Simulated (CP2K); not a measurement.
CP2K 2026.2, DFT, PBE, Gaussian and plane waves, DZVP-MOLOPT bases, GTH-PBE potentials: a series of growing systems, each on 24 ranks. The k mesh and basis are held over the series and aren't claimed converged, least of all for the small cells.

```
Item                                                                                   Value
-----------------------------  -------------------------------------------------------------
SCF method                     orbital transformation (no DIAGONALIZATION or MIXING section)
task                                                                                     scf
basis                                      Hf=DZVP-MOLOPT-SR-GTH-q12 O=DZVP-MOLOPT-SR-GTH-q6
GLOBAL/RUN_TYPE                                                                 ENERGY_FORCE
GLOBAL/PRINT_LEVEL                                                                       LOW
QS/METHOD                                                                                GPW
QS/EPS_DEFAULT                                                                         1e-12
MGRID/CUTOFF                                                                          400 Ry
MGRID/REL_CUTOFF                                                                       50 Ry
SCF/SCF_GUESS                                                                         ATOMIC
SCF/EPS_SCF                                                                            1e-06
SCF/MAX_SCF                                                                               25
SCF/OT/MINIMIZER                                                                        DIIS
SCF/OT/PRECONDITIONER                                                    FULL_SINGLE_INVERSE
SCF/OUTER_SCF/MAX_SCF                                                                     12
SCF/OUTER_SCF/EPS_SCF                                                                  1e-06
GLOBAL/PREFERRED_DIAG_LIBRARY                                                 ELPA (default)
SCF/OT/ALGORITHM                                                            STRICT (default)
SCF/OT/N_HISTORY_VEC                                                             7 (default)
MGRID/NGRIDS                                                                     4 (default)
```

Machine: one whole node, AMD EPYC (Zen 5), 96 cores on 1 socket, no SMT, 12 L3 cache groups; 94 cores' worth of CPU time may be used.

Each time is the median wall time of two to five repeats, run one at a time on the otherwise empty machine; start-up is included. Unless noted, each process is bound to its own block of adjacent cores. Build: conda-forge: MPICH, OpenMP, OpenBLAS, FFTW, ScaLAPACK, ELPA, COSMA, DBCSR on BLAS. Other compilers and libraries give other times. Scratch files lie in a memory file system.

Measured:

```
system                                                    basis functions  SCF steps (line-search steps included)  wall time  peak memory
--------------------------------------------------------  ---------------  --------------------------------------  ---------  -----------
cubic fluorite HfO2, atoms displaced (Hf4O8), 12 atoms                208                                      43     29.7 s      4.8 GiB
cubic fluorite HfO2, atoms displaced (Hf8O16), 24 atoms               416                                      45     26.0 s      5.3 GiB
cubic fluorite HfO2, atoms displaced (Hf12O24), 36 atoms              624                                      41     30.0 s      5.8 GiB
```

Still to run:

```tsv
system	basis functions
cubic fluorite HfO2, atoms displaced (Hf18O36), 54 atoms	936
```

Q: How long do the larger ones take, and how steeply does the time grow?

A: The two largest measured give a power of ln(30.0/26.0) / ln(36/24) = 0.35 in the count of atoms; the table sets what it predicts beside the runs.

```csv
system,time by that power,SCF steps (line-search steps included),wall time,peak memory
"cubic fluorite HfO2, atoms displaced (Hf18O36), 54 atoms",35 s,38,39.7 s,6.6 GiB
```

From the smallest system to the largest the time grows as the power 0.2 of the count of atoms; from step to step the powers are -0.2, 0.4, 0.7.
